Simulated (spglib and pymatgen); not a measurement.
Simulated powder pattern, Fe Kα, λ = 1.93735 Å (kinematic, ideal powder, no thermal factors, no anomalous dispersion; the 14 strongest lines at most, above 1 %, up to 2θ = 90°):

```csv
2θ (°),I/Imax (%)
32.31,64
33.72,29
46.24,27
46.45,27
47.39,100
58.44,12
58.62,12
67.63,18
77.74,10
80.08,9.7
86.55,18
86.85,18
88.92,8.7
89.07,8.7
```

**Question.** To which candidate does the pattern belong?
(A) LiMg, R-3m, hexagonal axes (No. 166), a = b = 3.0915 Å, c = 15.2432 Å, α = β = 90.00°, γ = 120.00°
(B) LiMg, P4/mmm (No. 123), a = b = 3.3782 Å, c = 3.5526 Å, α = β = γ = 90.00°
(C) LiMg, Pm-3m (No. 221), a = b = c = 3.4153 Å, α = β = γ = 90.00°
(D) LiMg, Pmma (No. 51), a = 4.9126 Å, b = 3.3402 Å, c = 4.9340 Å, α = β = γ = 90.00°

**Answer.** D, LiMg, Pmma (No. 51), a = 4.9126 Å, b = 3.3402 Å, c = 4.9340 Å, α = β = γ = 90.00°

Other candidates: LiMg, DFT-relaxed, Materials Project mp-1094578; LiMg, DFT-relaxed, Materials Project mp-1094673; LiMg, DFT-relaxed, Materials Project mp-1094889.

The structure is the DFT-relaxed one (GGA, GGA+U or r2SCAN) of Materials Project entry mp-1185370. Worked out with spglib and pymatgen to 0.01 Å.
